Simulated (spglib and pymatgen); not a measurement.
Space group Amm2 (No. 38); a = 8.142 Å, b = 5.088 Å, c = 8.685 Å, α = β = γ = 90.00°

| atom | site | symmetry | x | y | z |
|---|---|---|---|---|---|
| Zr | 4c | .m. | 0.3138 | 0.0000 | 0.6659 |
| Zr | 4c | .m. | 0.1918 | 0.0000 | 0.3332 |
| Cr | 2b | mm2 | 0.5000 | 0.5000 | 0.6703 |
| Cr | 4d | m.. | 0.0000 | 0.2528 | 0.0849 |
| Cr | 2a | mm2 | 0.0000 | 0.0000 | 0.8321 |
| Cr | 4c | .m. | 0.2529 | 0.0000 | 0.9998 |
| Fe | 4e | m.. | 0.5000 | 0.2478 | 0.4150 |

The cell is strained by -2 % along [111]; perpendicular directions and fractional coordinates are kept.

Task: Give the symmetry of the changed crystal and its independent sites.

Result: Triclinic, point group 1 (order 1, from 4), Pearson symbol aP12. Sites in one of the equivalent settings:

Space group P1 (No. 1); a = 4.972 Å, b = 5.018 Å, c = 8.078 Å, α = 89.45°, β = 88.87°, γ = 61.02°

| atom | site | symmetry | x | y | z |
|---|---|---|---|---|---|
| Zr | 1a | 1 | 0.3341 | 0.3341 | 0.3138 |
| Zr | 1a | 1 | 0.3341 | 0.3341 | 0.6862 |
| Zr | 1a | 1 | 0.6668 | 0.6668 | 0.1918 |
| Zr | 1a | 1 | 0.6668 | 0.6668 | 0.8082 |
| Cr | 1a | 1 | 0.8297 | 0.8297 | 0.5000 |
| Cr | 1a | 1 | 0.6624 | 0.1679 | 0.0000 |
| Cr | 1a | 1 | 0.1679 | 0.6624 | 0.0000 |
| Cr | 1a | 1 | 0.1679 | 0.1679 | 0.0000 |
| Cr | 1a | 1 | 0.0002 | 0.0002 | 0.7471 |
| Cr | 1a | 1 | 0.0002 | 0.0002 | 0.2529 |
| Fe | 1a | 1 | 0.3372 | 0.8327 | 0.5000 |
| Fe | 1a | 1 | 0.8327 | 0.3372 | 0.5000 |

Coordinates from mp-1215757 of the Materials Project (computed, not measured). Analysis: spglib and pymatgen, 0.01 Å.
